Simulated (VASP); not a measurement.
## AlIn: structure and properties in VASP

Wanted: the relaxed cell of AlIn and its properties. The steps: rough relaxation of the start cell, relaxing cell and atoms (PBEsol + D3(BJ)), second relaxation, density, ELF and potential (PBEsol + D3(BJ)), band structure (PBEsol + D3(BJ)), density of states (PBEsol + D3(BJ)) and elastic constants (PBEsol + D3(BJ)). The cell is invented: it takes the structure of a Materials Project entry for GaBi (space group 216 there), with all of its atoms replaced by other elements, volume scaled by an estimate. It may not be a known or stable phase. The atoms of the start are displaced at random from the sites of a F-43m cell.

Method: PBEsol with D3(BJ); plane waves and PAW (In_d, Al); invented cell, in VASP 6.6.1.

This is a report of a sequence of runs, with most program output left out.

## 1. Set-up

Before any relaxation, the start is as follows. The structure is monoclinic, space group Cm (No. 8). That holds within 0.01 Å; VASP, at its tighter tolerance, finds 1 operation. The conventional cell has a = 7.332 Å, b = 4.233 Å, c = 4.233 Å, α = 90.00°, β = 125.26°, γ = 90.00°. Nearest to In lie 4 Al at 2.58 to 2.61 Å. Al has 4 In at 2.58 to 2.61 Å nearest. It derives from GaBi. it takes the structure of a Materials Project entry for GaBi (space group 216 there), with all of its atoms replaced by other elements, volume scaled by an estimate. Farther neighbours are not listed. That group holds within 0.01 Å; judged at 0.001 Å it is P1 (No. 1).

## 2. Rough relaxation of the start cell

The start is only an estimate, so a cheap relaxation brings it near a minimum before any careful run. PBEsol restores the gradient expansion of exchange and is tuned for the cells of solids. A dispersion term adds the long-range attraction that semilocal functionals lack. D3 with Becke-Johnson damping keeps a finite attraction at short range.

INCAR

```
SYSTEM = AlIn
PREC = Normal
ENCUT = 400
EDIFF = 1E-05
NELM = 60
ISMEAR = 1
SIGMA = 0.2
LREAL = .FALSE.
ALGO = Fast
GGA = PS
IVDW = 12
NBANDS = 14
LORBIT = 11
LWAVE = .FALSE.
LCHARG = .FALSE.
IBRION = 2
NSW = 40
ISIF = 3
EDIFFG = -0.04
```

POSCAR

```
AlIn
1.0
    0.0000000000      2.9931550000      2.9931550000
    2.9931550000      0.0000000000      2.9931550000
    2.9931550000      2.9931550000      0.0000000000
In Al
1 1
Direct
    0.0016730000     -0.0039770000      0.0009640000
    0.2500900000      0.2491820000      0.2531590000
```

KPOINTS

```
Automatic mesh
0
Gamma
5 5 5
0 0 0
```

The projector-augmented-wave data sets are In_d and Al (PBE family, release 64).

Command:

```console
mpirun -np 1 vasp_std
```

Wall time 15 s (1 MPI rank of Intel Xeon 6975P-C (Granite Rapids), shared host); peak memory 0.16 GiB.

The k-mesh is coarse for a metal. This relaxation is a rough one on cheap settings, only to bring the start near its minimum. The PAW data sets were made with PBE, which is usual practice but a small mismatch for other functionals. After so large a change of volume the plane waves of the start cell no longer fit, so the final stress carries a basis-set error. Dispersion corrections of this kind ignore metallic screening and tend to overbind metals.

The steps of the relaxation:

| step | energy less that of the first step (eV) | largest force (eV/Å) | pressure (GPa) | volume (Å³) |
| --- | --- | --- | --- | --- |
| 1 | 0.0000 | 0.0733 | 4.01 | 53.63 |
| 2 | -0.0510 | 0.0451 | -0.52 | 59.01 |
| 3 | -0.0522 | 0.0235 | 0.05 | 58.15 |

| cell as run | before | after | change |
| --- | --- | --- | --- |
| a (Å) | 4.233 | 4.333 | +2.4 % |
| b (Å) | 4.233 | 4.347 | +2.7 % |
| c (Å) | 4.233 | 4.344 | +2.6 % |
| α (°) | 60.00 | 60.28 | +0.5 % |
| β (°) | 60.00 | 60.18 | +0.3 % |
| γ (°) | 60.00 | 60.20 | +0.3 % |
| volume (Å³/atom) | 26.82 | 29.08 | +8.4 % |

Final coordinates:

```xyz
2
Lattice="-0.0043 3.0642 3.0642 3.0737 -0.0141 3.0740 3.0717 3.0719 -0.0121" Properties=species:S:1:pos:R:3 pbc="T T T"
In   -0.0063    0.0084   -0.0063
Al    1.5395    1.5402    1.5284
```

This step gave:

* electrons: 16
* bands: 14
* irreducible k-points: 63
* symmetry operations: 1
* free energy (TOTEN): -6.315 eV
* energy at zero smearing: -6.311 eV
* Fermi energy: 3.865 eV
* pressure: 0.05200 GPa
* metallic: yes
* SCF cycles over all ionic steps: 31

It ends with a largest force of 0.023 eV/Å and a pressure of 0.05 GPa.

## 3. Relaxing cell and atoms (PBEsol + D3(BJ))

Properties are meant for the cell that this level of theory prefers, so cell and atoms are relaxed first (ISIF = 3) until forces and stress are small; EDIFFG sets the threshold.

INCAR

```
SYSTEM = AlIn
PREC = Accurate
ENCUT = 400
EDIFF = 1E-06
NELM = 100
ISMEAR = 1
SIGMA = 0.2
LREAL = .FALSE.
ALGO = Normal
GGA = PS
IVDW = 12
NBANDS = 14
LORBIT = 11
LWAVE = .FALSE.
LCHARG = .FALSE.
IBRION = 2
NSW = 60
ISIF = 3
EDIFFG = -0.01
```

POSCAR

```
AlIn
1.0
    3.7580565300     -2.1821792700      0.0000000000
    3.7580565300      2.1821792700      0.0000000000
   -2.4913510700      0.0000000000      3.5456538700
In Al
1 1
Direct
    0.9965983250      0.9965983250      0.9986281360
    0.2483132410      0.2483132410      0.7496088640
```

KPOINTS

```
Automatic mesh
0
Gamma
6 6 6
0 0 0
```

The cell reached was symmetrised within 0.01 Å before this step, which raises the operations from 1 to 2, which the run then keeps.

Command:

```console
mpirun -np 1 vasp_std
```

Elapsed: 7.9 min, on 1 MPI rank; peak memory 0.2 GiB.

The relaxation used up its NSW steps before forces and stress met EDIFFG.

## 4. Second relaxation

A relaxation keeps the plane waves of the cell it began with, so it is repeated from the new cell, on a basis made for it. The mesh changes with the cell too.

INCAR is that of step 3.

POSCAR

```
AlIn
1.0
    2.4540789869     -2.7125908915      0.9894460587
    2.4540789869      2.7125908915      0.9894460587
   -1.1132979540      0.0000000000      2.9462112658
In Al
1 1
Direct
    0.8828041320      0.8828041320      0.1576331431
    0.3621074340      0.3621074340      0.5906038569
```

KPOINTS

```
Automatic mesh
0
Gamma
6 6 7
0 0 0
```

Command:

```console
mpirun -np 1 vasp_std
```

Elapsed: 1.9 min, on 1 MPI rank; peak memory 0.18 GiB.

The run keeps the 2 symmetry operations of its start, so it cannot find a distortion of lower symmetry.

Step by step:

| step | energy less that of the first step (eV) | largest force (eV/Å) | pressure (GPa) | volume (Å³) |
| --- | --- | --- | --- | --- |
| 1 | 0.0000 | 0.3111 | -4.86 | 45.20 |
| 2 | -0.0905 | 0.3944 | 0.24 | 40.86 |
| 3 | -0.0907 | 0.3979 | 0.52 | 40.67 |
| 4 | -0.1064 | 0.2958 | 0.40 | 40.63 |
| 5 | -0.1253 | 0.1908 | 0.38 | 40.50 |
| 6 | -0.1254 | 0.1969 | 0.38 | 40.49 |
| 7 | -0.1302 | 0.1225 | -0.36 | 40.93 |
| 8 | -0.1309 | 0.0791 | -0.82 | 41.20 |
| 9 | -0.1338 | 0.0177 | -0.20 | 40.79 |
| 10 | -0.1341 | 0.0070 | 0.03 | 40.64 |
| 11 | -0.1344 | 0.0080 | 0.02 | 40.65 |
| 12 | -0.1346 | 0.0103 | 0.01 | 40.65 |
| 13 | -0.1349 | 0.0099 | 0.00 | 40.66 |
| 14 | -0.1353 | 0.0093 | -0.04 | 40.68 |
| 15 | -0.1355 | 0.0079 | -0.02 | 40.67 |
| 16 | -0.1355 | 0.0081 | -0.01 | 40.67 |
| 17 | -0.1356 | 0.0069 | -0.02 | 40.66 |
| 18 | -0.1356 | 0.0064 | 0.00 | 40.66 |

| cell as run | before | after | change |
| --- | --- | --- | --- |
| a (Å) | 3.789 | 3.609 | -4.7 % |
| b (Å) | 3.789 | 3.609 | -4.7 % |
| c (Å) | 3.150 | 3.123 | -0.8 % |
| α (°) | 89.12 | 88.71 | -0.5 % |
| β (°) | 89.12 | 88.71 | -0.5 % |
| γ (°) | 91.42 | 88.91 | -2.8 % |
| volume (Å³/atom) | 22.60 | 20.33 | -10.1 % |

The atoms that moved most (Å, as changes of fractional coordinates times the final cell):

| atom | dx | dy | dz | length |
| --- | --- | --- | --- | --- |
| In1 | -0.012 | 0.000 | -0.120 | 0.121 |
| Al2 | 0.012 | 0.000 | 0.120 | 0.121 |

The relaxed structure:

```xyz
2
Lattice="2.3849 -2.5278 0.9750 2.3849 2.5278 0.9750 -1.0904 0.0000 2.9263" Properties=species:S:1:pos:R:3 pbc="T T T"
In    4.0268    0.0000    2.0627
Al    1.0954    0.0000    2.5546
```

This step gave:

- irreducible k-points: 76
- symmetry operations: 2
- free energy (TOTEN): -7.438 eV
- energy at zero smearing: -7.438 eV
- Fermi energy: 8.398 eV
- pressure: 0.001661 GPa
- SCF cycles over all ionic steps: 107

It ends with a largest force of 0.006 eV/Å and a pressure of 0.00 GPa.

## 5. Density, ELF and potential (PBEsol + D3(BJ))

The relaxed cell gets a fresh self-consistent run, on a basis set for its own volume, to fix the density and to check the remaining stress.

INCAR: that of step 4 with these lines changed.

```diff
@@ -14,6 +14,5 @@
 LWAVE = .FALSE.
-LCHARG = .FALSE.
-IBRION = 2
-NSW = 60
-ISIF = 3
-EDIFFG = -0.01
+LCHARG = .TRUE.
+ISIF = 2
+LELF = .TRUE.
+LVHAR = .TRUE.
```

POSCAR

```
AlIn
1.0
    2.5765511900     -2.5277940800      0.0000000000
    2.5765511900      2.5277940800      0.0000000000
   -0.0981254600      0.0000000000      3.1213334700
In Al
1 1
Direct
    0.5000000000      0.5000000000      0.5000000000
    0.0000000000      0.0000000000      0.0000000000
```

KPOINTS is that of step 4.

The cell reached was symmetrised within 0.01 Å before this step, which raises the operations from 2 to 4, which the run then keeps.

Command:

```console
mpirun -np 1 vasp_std
```

Elapsed: 6.2 s, on 1 MPI rank; peak memory 0.16 GiB.

This step gave:

* SCF cycles: 10
* symmetry operations: 4
* free energy (TOTEN): -7.437 eV
* pressure: -0.04414 GPa

Valence electrons inside each PAW sphere by angular momentum. Sphere charges, by row:

| atom | s (e) | p (e) | d (e) | tot (e) |
| --- | --- | --- | --- | --- |
| In1 | 0.944 | 0.668 | 9.873 | 11.48 |
| Al2 | 0.485 | 0.27 | 0 | 0.755 |

Valence density in the ac plane of the cell as run, not the conventional one, at fractional y = 0.000, with atoms of Al within 0.2 Å of it. It is the smooth field of the valence electrons, not physical close to the nuclei.

Ten even steps from '0' (0.00 e/Å³) to '9' (0.19 e/Å³), each cell a mean:
```
13798655679963
57998655679986
99997655578999
99976655567899
88776655566788
77766655566777
88776655566778
99987655567889
99997655567999
67998655578997
24798755579963
02698755579851
```
Columns run along a (3.6 Å), rows up along c (3.1 Å). Atoms in or near the plane, at fractional coordinates: Al at (0.00, 0.00).

ELF in the ac plane of the cell as run, not the conventional one, at fractional y = 0.000, with atoms of Al within 0.2 Å of it. It is the smooth field of the valence electrons, not physical close to the nuclei.

Values, 12 rows by 14 columns, each cell a mean:
```
0.07 0.16 0.38 0.58 0.56 0.41 0.27 0.24 0.31 0.46 0.58 0.53 0.31 0.12
0.26 0.36 0.53 0.61 0.53 0.38 0.26 0.24 0.30 0.44 0.57 0.60 0.48 0.32
0.52 0.57 0.61 0.58 0.48 0.34 0.25 0.23 0.29 0.40 0.53 0.62 0.61 0.55
0.61 0.60 0.57 0.49 0.39 0.29 0.23 0.22 0.26 0.34 0.44 0.54 0.59 0.61
0.53 0.51 0.47 0.40 0.33 0.26 0.22 0.21 0.23 0.29 0.36 0.44 0.49 0.52
0.47 0.45 0.42 0.36 0.30 0.25 0.21 0.20 0.22 0.26 0.32 0.38 0.43 0.46
0.51 0.50 0.46 0.40 0.33 0.27 0.22 0.21 0.23 0.27 0.33 0.41 0.46 0.50
0.60 0.59 0.56 0.49 0.40 0.30 0.24 0.22 0.24 0.31 0.39 0.50 0.56 0.59
0.58 0.60 0.62 0.58 0.48 0.35 0.26 0.23 0.26 0.36 0.47 0.59 0.62 0.60
0.31 0.40 0.55 0.62 0.54 0.40 0.27 0.24 0.29 0.42 0.55 0.61 0.52 0.38
0.10 0.18 0.40 0.59 0.56 0.42 0.28 0.24 0.30 0.45 0.57 0.55 0.35 0.16
0.03 0.09 0.31 0.55 0.56 0.42 0.28 0.24 0.31 0.47 0.58 0.50 0.24 0.07
```
Columns run along a (3.6 Å), rows up along c (3.1 Å). Atoms in or near the plane, at fractional coordinates: Al at (0.00, 0.00).

Electrostatic potential energy in the ac plane of the cell as run, not the conventional one, at fractional y = 0.000, with atoms of Al within 0.2 Å of it. With pseudopotentials it is smooth inside the atoms' cores, unlike the true potential.

Ten even steps from '0' (-78 eV) to '9' (2 eV), each cell a mean:
```
00479999998630
23689999999853
67899999999887
89999999999999
99999999999999
99999999999999
99999999999999
99999999999999
78899999999988
34689999999864
01489999999730
00379999998620
```
Columns run along a (3.6 Å; values clipped at the 3rd and 97th percentile), rows up along c (3.1 Å). Atoms in or near the plane, at fractional coordinates: Al at (0.00, 0.00).

The pressure is -0.04 GPa and the largest force 0.000 eV/Å.

## 6. Band structure (PBEsol + D3(BJ))

The mesh alone shows little of the dispersion and can miss band extrema, so KPOINTS_OPT adds a path through the symmetry points after the self-consistent cycle.

INCAR

```
SYSTEM = AlIn
PREC = Accurate
ENCUT = 400
EDIFF = 1E-06
NELM = 100
ISMEAR = 1
SIGMA = 0.2
LREAL = .FALSE.
ALGO = Normal
GGA = PS
IVDW = 12
NBANDS = 20
LORBIT = 11
LWAVE = .FALSE.
LCHARG = .FALSE.
```

POSCAR is that of step 5.

KPOINTS is that of step 5.

KPOINTS_OPT

```
Line mode
16
Line-mode
Reciprocal
  0.00000000   0.00000000   0.00000000 GAMMA
  0.48769977   0.48769977  -0.52553736 Y

  0.48769977   0.48769977  -0.52553736 Y
  0.47839034   0.47839034  -0.53214661 F

  0.47839034   0.47839034  -0.53214661 F
  0.50000000   0.50000000  -0.50000000 L

  0.50000000   0.50000000  -0.50000000 L
  0.52162303   0.47837697  -0.50000000 I

  0.47837697  -0.47837697   0.50000000 I1
  0.00000000   0.00000000   0.50000000 Z

  0.00000000   0.00000000   0.50000000 Z
  0.49700920   0.49700920   0.48107189 H

  0.49700920   0.49700920   0.48107189 H
  0.52160966   0.52160966  -0.46785339 F1

  0.50299080  -0.49700920  -0.48107189 H1
  0.51230023  -0.48769977  -0.47446264 Y1

  0.51230023  -0.48769977  -0.47446264 Y1
  0.50000000  -0.50000000   0.00000000 X

  0.50000000  -0.50000000   0.00000000 X
  0.00000000   0.00000000   0.00000000 GAMMA

  0.00000000   0.00000000   0.00000000 GAMMA
  0.50000000   0.00000000  -0.50000000 N

  0.50000000   0.00000000   0.00000000 M
  0.00000000   0.00000000   0.00000000 GAMMA
```

Command:

```console
mpirun -np 1 vasp_std
```

Elapsed: 21 s, on 1 MPI rank; peak memory 0.19 GiB.

Spin-orbit coupling is off here; with elements this heavy it splits and shifts levels by tenths of an eV or more.

Numbers from this step:

```
bands    : 20
pressure : -0.03680 GPa
```

Electronic bands along the path, in eV, zero at the Fermi level; # counts the bands kept:

| point | #1 | #2 | #3 | #4 | #5 | #6 | #7 | #8 |
| --- | --- | --- | --- | --- | --- | --- | --- | --- |
| Γ | -10.79 | 0.06 | 0.23 | 1.69 | 3.47 | 3.87 | 6.43 | 11.05 |
| 0.53 of the way | -7.98 | -2.15 | -1.57 | -0.53 | 3.55 | 4.29 | 4.97 | 8.19 |
| Y | -1.74 | -1.32 | -1.09 | -0.79 | -0.73 | -0.37 | 0.45 | 0.56 |
| 0.47 of the way | -1.79 | -1.34 | -1.15 | -0.79 | -0.76 | -0.32 | 0.49 | 0.67 |
| F | -1.88 | -1.37 | -1.21 | -0.80 | -0.77 | -0.27 | 0.54 | 0.82 |
| 0.47 of the way | -1.61 | -1.32 | -1.09 | -0.75 | -0.65 | -0.44 | 0.36 | 0.43 |
| L | -1.50 | -1.27 | -1.09 | -0.64 | -0.57 | -0.55 | 0.22 | 0.27 |
| 0.47 of the way | -1.50 | -1.29 | -1.12 | -0.82 | -0.55 | -0.37 | 0.22 | 0.31 |
| I | -1.50 | -1.37 | -1.22 | -1.00 | -0.54 | -0.08 | 0.23 | 0.43 |
| jump to I1 | -1.50 | -1.37 | -1.22 | -1.00 | -0.54 | -0.08 | 0.23 | 0.43 |
| 0.47 of the way | -5.22 | -4.90 | 0.07 | 0.15 | 1.05 | 1.34 | 5.94 | 6.79 |
| Z | -6.72 | -6.62 | 3.93 | 4.06 | 4.41 | 4.43 | 5.18 | 5.23 |
| 0.47 of the way | -5.53 | -5.25 | 0.44 | 1.03 | 1.09 | 1.74 | 5.87 | 7.33 |
| H | -1.68 | -1.25 | -1.03 | -0.72 | -0.67 | -0.47 | 0.35 | 0.37 |
| 0.53 of the way | -5.38 | -4.52 | -4.40 | -4.17 | 7.56 | 9.44 | 10.18 | 10.31 |
| F1 | -1.88 | -1.37 | -1.21 | -0.80 | -0.77 | -0.27 | 0.54 | 0.82 |
| jump to H1 | -1.68 | -1.25 | -1.03 | -0.72 | -0.67 | -0.47 | 0.35 | 0.37 |
| 0.47 of the way | -1.70 | -1.28 | -1.04 | -0.77 | -0.70 | -0.42 | 0.40 | 0.44 |
| Y1 | -1.74 | -1.32 | -1.09 | -0.79 | -0.73 | -0.37 | 0.45 | 0.56 |
| 0.53 of the way | -4.61 | -3.64 | -3.58 | -3.53 | 3.67 | 4.76 | 5.30 | 5.55 |
| X | -5.35 | -4.52 | -4.41 | -4.23 | 7.73 | 9.71 | 10.26 | 10.60 |
| 0.47 of the way | -9.02 | -3.76 | -3.13 | 2.37 | 5.66 | 7.64 | 8.58 | 9.32 |
| Γ | -10.79 | 0.06 | 0.23 | 1.69 | 3.47 | 3.87 | 6.43 | 11.05 |
| 0.53 of the way | -8.81 | -2.99 | -1.06 | 2.19 | 3.68 | 4.37 | 7.48 | 8.53 |
| N | -3.96 | -3.89 | -3.77 | -2.89 | 5.26 | 6.86 | 7.48 | 7.62 |
| jump to M | -7.91 | -7.54 | 3.08 | 3.52 | 4.37 | 5.62 | 6.84 | 6.89 |

Of the projections kept (In, Al), the largest for each band there; the rest of the weight can lie on other orbitals:

| point | #1 | #2 | #3 | #4 | #5 | #6 | #7 | #8 |
| --- | --- | --- | --- | --- | --- | --- | --- | --- |
| Γ | In 0.73 | In 0.64 | In 0.64 | In 0.60 | In 1.00 | In 0.57 | In 0.70 | In 0.62 |
| Y | In 0.92 | Al 0.61 | In 0.76 | In 0.89 | In 0.92 | Al 0.53 | Al 0.52 | In 0.57 |
| F | In 0.93 | Al 0.68 | In 0.79 | In 0.90 | In 0.85 | In 0.51 | In 0.51 | In 0.61 |
| L | In 0.70 | In 0.96 | Al 0.55 | Al 0.54 | In 1.00 | In 0.79 | Al 0.56 | Al 0.63 |
| I | In 0.79 | In 0.99 | Al 0.69 | In 0.57 | In 0.83 | In 0.81 | Al 0.54 | Al 0.61 |
| I1 | In 0.79 | In 0.99 | Al 0.69 | In 0.57 | In 0.83 | In 0.81 | Al 0.54 | Al 0.61 |

There is no gap at this level.

## 7. Density of states (PBEsol + D3(BJ))

Here the states are counted by energy and projected on the atoms. The mesh is finer than in the run before.

INCAR: that of step 6 with these lines changed.

```diff
@@ -5,3 +5,3 @@
 NELM = 100
-ISMEAR = 1
+ISMEAR = -5
 SIGMA = 0.2
@@ -15 +15,2 @@
 LCHARG = .FALSE.
+NEDOS = 2001
```

POSCAR is that of step 6.

KPOINTS

```
Automatic mesh
0
Gamma
9 9 11
0 0 0
```

Command:

```console
mpirun -np 1 vasp_std
```

The job ended after 28 s (1 MPI rank; peak memory 0.24 GiB).

With tetrahedra the forces and stress of a metal are not exact derivatives of the energy.

Numbers from this step:

- SCF cycles: 11
- irreducible k-points: 250
- free energy (TOTEN): -7.390 eV
- Fermi energy: 8.240 eV
- pressure: 0.3805 GPa
- DOS at the Fermi level: 0.9288 states/eV/cell

The density of states has structure finer than the step of the table below, so its rows give means over 1 eV, whole bins alone (the curve runs from -12.0 to 7.98 eV). Peaks (eV: height): total 6.6: 1.37, 7.7: 1.51; In p 6.6: 0.223, 7.7: 0.277; In s -8.1: 0.137, -1.2: 0.0894; Al p 6.6: 0.165, 7.7: 0.153.

States under -12.0 eV and over 8.0 eV are left out. Table of density of states by energy, zero at the Fermi level; means over each step; values in states/eV/cell:

| energy (eV) | total | In p | In s | Al p |
| --- | --- | --- | --- | --- |
| -11 | 0.00270 | 6.8e-6 | 8.0e-4 | 0 |
| -10 | 0.184 | 0.00314 | 0.0523 | 0.00112 |
| -9 | 0.317 | 0.0113 | 0.0856 | 0.00436 |
| -8 | 0.442 | 0.0224 | 0.118 | 0.00970 |
| -7 | 0.460 | 0.0319 | 0.115 | 0.0128 |
| -6 | 0.524 | 0.0477 | 0.110 | 0.0164 |
| -5 | 0.620 | 0.0658 | 0.105 | 0.0218 |
| -4 | 0.688 | 0.0870 | 0.0900 | 0.0316 |
| -3 | 0.687 | 0.0959 | 0.0786 | 0.0375 |
| -2 | 0.727 | 0.0999 | 0.0792 | 0.0415 |
| -1 | 0.900 | 0.134 | 0.0777 | 0.0585 |
| 0 | 0.896 | 0.141 | 0.0630 | 0.0710 |
| 1 | 0.925 | 0.142 | 0.0586 | 0.0866 |
| 2 | 0.920 | 0.141 | 0.0500 | 0.0937 |
| 3 | 0.986 | 0.146 | 0.0503 | 0.103 |
| 4 | 1.16 | 0.169 | 0.0569 | 0.122 |
| 5 | 1.13 | 0.174 | 0.0391 | 0.115 |
| 6 | 1.17 | 0.182 | 0.0367 | 0.129 |
| 7 | 1.22 | 0.200 | 0.0365 | 0.138 |

The finer mesh and the other smearing move the Fermi level by -0.16 eV from the 6×6×7 run, one measure of the sampling error in the zero of the bands above.

## 8. Elastic constants (PBEsol + D3(BJ))

IBRION = 6 with ISIF = 3 strains the cell both ways at fixed fractional positions, and adds the ions' share afterwards from the force constants. Stress converges slowly with the basis, so the cutoff is raised.

INCAR

```
SYSTEM = AlIn
PREC = Accurate
ENCUT = 500
EDIFF = 1E-07
NELM = 100
ISMEAR = 1
SIGMA = 0.2
LREAL = .FALSE.
ALGO = Normal
GGA = PS
IVDW = 12
NBANDS = 14
LORBIT = 11
LWAVE = .FALSE.
LCHARG = .FALSE.
IBRION = 6
NFREE = 2
POTIM = 0.015
ISIF = 3
NSW = 1
```

POSCAR is that of step 7.

KPOINTS

```
Automatic mesh
0
Gamma
20 20 23
0 0 0
```

Command:

```console
mpirun -np 1 vasp_std
```

Elapsed: 73 min, on 1 MPI rank; peak memory 3.6 GiB.

The run was stopped at its time limit, by a STOPCAR file.

More ranks or a longer limit would be the way on.

## 9. Results

* relaxed volume: 20.33 Å³/atom
* relaxed conventional cell a, b, c: 5.153, 5.056, 3.123 Å; angles 90.0, 91.8, 90.0°
* space group after relaxing, within 0.02 Å (lengths above averaged to it): C2/m (No. 12)
* band gap: none, a metal
* DOS at the Fermi level: 0.929 states/eV/cell

**Reading.** With PBEsol + D3(BJ), AlIn relaxes to 20.33 Å³/atom in space group C2/m and comes out as a metal. Not obtained: elastic constants (PBEsol + D3(BJ)), because the run hit its time limit. Band structure (PBEsol + D3(BJ)): Of the bands kept, 5 cross the Fermi level on this path. Spin-orbit coupling is left out, and with elements this heavy it would split and shift bands near the Fermi level. The k-sampling is coarse for a metal, so the Fermi level, pressures and the shape of the cell carry errors. No search among competing phases was made. All values are for a static lattice at zero temperature.

[Lines on the potential files, build, host, timing and source positions are cut from VASP's logs without a mark.]

[Logs are printed without paths, hosts, clocks, repeated set-up lines and the standing remarks that a program may print on its own settings, such as how far it seeks lower states.]

[Hosts, paths, dates, database ids (printed as entryN), source tags and the programs' standing remarks are cut or masked in the printed files.]

[A measured line is paired with the nearest computed mode of its activity, which favours agreement.]

[In band tables of VASP the shares of atoms and orbitals are scaled to a sum of 1 inside the atoms' spheres.]
